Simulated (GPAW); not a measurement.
## Magnetic state of K2MnSe2 from several starts

A self-consistent run ends on one state, which hangs on the start. Several orders of K2MnSe2 are started in GPAW and their energies compared.

Calculated with GPAW 26.7.0; PBE with U = 4 eV on Mn d; plane waves with GPAW's PAW setups, scalar-relativistic.

This is a report of a sequence of runs, with most program output left out.

### 1. Starting point

It takes space group Ibam (No. 72, orthorhombic). Conventional cell: a = 7.166 Å, b = 13.193 Å, c = 6.440 Å, α = 90.00°, β = 90.00°, γ = 90.00°. Nearest to K lie 6 Se at 3.28 to 3.89 Å and 2 Mn at 3.50 Å. Nearest to Mn lie 4 Se at 2.56 Å. Se has 2 Mn at 2.56 Å and 6 K at 3.28 to 3.89 Å nearest. Farther neighbours and most contacts between anions are not listed.

### 2. Run 1 (ferro ++)

The parallel start comes first: it fits the smallest cell, keeps the most symmetry and shows whether parallel moments form. A Hubbard term is added for the open shell, at a value in common use.

File order1.py:

```python
import json
import numpy as np
from ase import Atoms
from ase.parallel import paropen, parprint
from gpaw import GPAW

atoms = Atoms(['K', 'K', 'K', 'K', 'Mn', 'Mn', 'Se', 'Se', 'Se', 'Se'],
    cell=[[-3.583, 6.5965, 3.22],
         [3.583, -6.5965, 3.22],
         [3.583, 6.5965, -3.22]],
    scaled_positions=[[0.14639, 0.3393, 0.48569],
         [0.85361, 0.6607, 0.51431],
         [0.35361, 0.8393, 0.19291],
         [0.64639, 0.1607, 0.80709],
         [0.25, 0.25, 0.0],
         [0.75, 0.75, 0.0],
         [0.89408, 0.19827, 0.09235],
         [0.10592, 0.80173, 0.90765],
         [0.60592, 0.69827, 0.30419],
         [0.39408, 0.30173, 0.69581]],
    pbc=True,
    magmoms=[0.0, 0.0, 0.0, 0.0, 4.5, 4.5, 0.0, 0.0, 0.0, 0.0])
atoms.calc = GPAW(mode={'name': 'pw', 'ecut': 550},
    xc='PBE',
    kpts={'size': (6, 6, 6), 'gamma': True},
    occupations={'name': 'fermi-dirac', 'width': 0.05},
    convergence={'density': 1e-05, 'energy': 1e-05},
    maxiter=200,
    setups={'Mn': ':d,4.0'},
    symmetry={'tolerance': 1e-4},
    txt='order1.txt')
e = atoms.get_potential_energy(force_consistent=True)
res = {'free_energy': e, 'energy_sigma0': atoms.get_potential_energy(), 'fermi_energy': atoms.calc.get_fermi_level()}
res['moments'] = atoms.get_magnetic_moments().tolist()
res['total'] = atoms.get_magnetic_moment()
parprint('site moments (muB):', np.round(res['moments'], 3))
parprint(f"total moment: {res['total']:.3f} muB")
parprint(f'free energy: {e:.6f} eV')
atoms.calc.write('order1.gpw')
with paropen('results.json', 'w') as f:
    json.dump(res, f)
```

Command:

```console
> OMP_NUM_THREADS=1 mpirun -n 4 gpaw python order1.py > order1.log
```

Wall time 11 min (4 MPI ranks of Arm Neoverse V1, shared host); peak memory 3.1 GiB.

Spin moment in the augmentation sphere by atom:

```
atom  spin moment in the augmentation sphere (μB)
  K1                                         0.00
  K2                                         0.00
  K3                                         0.00
  K4                                         0.00
 Mn5                                         4.43
 Mn6                                         4.43
 Se7                                         0.02
 Se8                                         0.02
 Se9                                         0.02
Se10                                         0.02
```

This step gave:

```yaml
magnetization: 10.000 μB
final_state: ferromagnetic
```

After 12 cycles the largest moment stands at 4.43 μB.

### 3. Run 2 (antiferro +-)

An opposed order shows whether the pairs that it reverses prefer unlike signs.

order2.py is the script of step 2 with these lines changed:

```diff
@@ -21,3 +21,3 @@
     pbc=True,
-    magmoms=[0.0, 0.0, 0.0, 0.0, 4.5, 4.5, 0.0, 0.0, 0.0, 0.0])
+    magmoms=[0.0, 0.0, 0.0, 0.0, 4.5, -4.5, 0.0, 0.0, 0.0, 0.0])
 atoms.calc = GPAW(mode={'name': 'pw', 'ecut': 550},
@@ -30,3 +30,3 @@
     symmetry={'tolerance': 1e-4},
-    txt='order1.txt')
+    txt='order2.txt')
 e = atoms.get_potential_energy(force_consistent=True)
@@ -38,3 +38,3 @@
 parprint(f'free energy: {e:.6f} eV')
-atoms.calc.write('order1.gpw')
+atoms.calc.write('order2.gpw')
 with paropen('results.json', 'w') as f:
```

Command:

```console
> OMP_NUM_THREADS=1 mpirun -n 4 gpaw python order2.py > order2.log
```

The job ended after 9.4 min (4 MPI ranks; peak memory 3 GiB).

Spin moment in the augmentation sphere by atom:

```
atom  spin moment in the augmentation sphere (μB)
  K1                                         0.00
  K2                                         0.00
  K3                                         0.00
  K4                                         0.00
 Mn5                                         4.39
 Mn6                                        -4.39
 Se7                                         0.00
 Se8                                         0.00
 Se9                                         0.00
Se10                                         0.00
```

Read from the output:

- magnetization: 0 μB
- final state: antiferromagnetic

It lies 97.7 meV a seeded atom under the first start, and its largest moment is 4.39 μB against 4.43 μB.

### 4. Start 3: no spin polarisation

This run holds no moments, which gives a state to set the others against.

nospin.py is the script of step 3 with these lines changed:

```diff
@@ -20,4 +20,3 @@
          [0.39408, 0.30173, 0.69581]],
-    pbc=True,
-    magmoms=[0.0, 0.0, 0.0, 0.0, 4.5, -4.5, 0.0, 0.0, 0.0, 0.0])
+    pbc=True)
 atoms.calc = GPAW(mode={'name': 'pw', 'ecut': 550},
@@ -30,11 +29,7 @@
     symmetry={'tolerance': 1e-4},
-    txt='order2.txt')
+    txt='nospin.txt')
 e = atoms.get_potential_energy(force_consistent=True)
 res = {'free_energy': e, 'energy_sigma0': atoms.get_potential_energy(), 'fermi_energy': atoms.calc.get_fermi_level()}
-res['moments'] = atoms.get_magnetic_moments().tolist()
-res['total'] = atoms.get_magnetic_moment()
-parprint('site moments (muB):', np.round(res['moments'], 3))
-parprint(f"total moment: {res['total']:.3f} muB")
 parprint(f'free energy: {e:.6f} eV')
-atoms.calc.write('order2.gpw')
+atoms.calc.write('nospin.gpw')
 with paropen('results.json', 'w') as f:
```

Command:

```console
> OMP_NUM_THREADS=1 mpirun -n 4 gpaw python nospin.py > nospin.log
```

It took 7 min on 4 MPI ranks; peak memory 2.1 GiB.

Numbers from this step:

```
final state : non-magnetic (no spin polarisation)
```

It lies 4736 meV a seeded atom over the first start.

### 5. Ranking

These are free energies at a smearing of 0.05 eV, so its entropy term is in the differences. They are divided by the number of seeded atoms, so that cells of unlike size compare.

Orders:

```
               start        final state  typed order kept  energy over the lowest (meV a seeded atom)  largest site moment (μB)  net moment (μB a primitive cell)  mesh matched  CPU time (s)
            ferro ++      ferromagnetic               yes                                       97.74                     4.426                                10           yes          2528
        antiferro +-  antiferromagnetic               yes                                           0                     4.389                                 0           yes          2248
no spin polarisation       non-magnetic                 -                                        4833                         0                                 0           yes          1682
```

### 6. Outcome

| Quantity | Value |
| --- | --- |
| lowest state found | antiferromagnetic (typed antiferro +-) |
| largest site moment | 4.39 μB |
| next state | ferromagnetic, 97.7 meV a seeded atom higher |
| run without spin seeds, over the lowest | 4833 meV a seeded atom |

**Reading.** The lowest state found is antiferromagnetic, reached from the start antiferro +-, with moments up to 4.39 μB. The next state costs 98 meV a seeded atom. Under a U a spinless open shell is left with part-filled orbitals, which the U penalises, so its energy is no clean measure of what the moments gain. This is the lowest of 3 finished starts, no proof of the ground state.

[Logs and program files are shortened in this print: banners, set-up blocks, solver, clock and traceback lines can be left out without a mark of their own.]

[Logs are printed without paths, hosts, clocks, repeated set-up lines and the standing remarks that a program may print on its own settings, such as how far it seeks lower states.]

[Hosts, paths, dates, database ids (printed as entryN), source tags and the programs' standing remarks are cut or masked in the printed files.]

[Where a cell is said to come from a database of computed structures, the database is the Materials Project.]
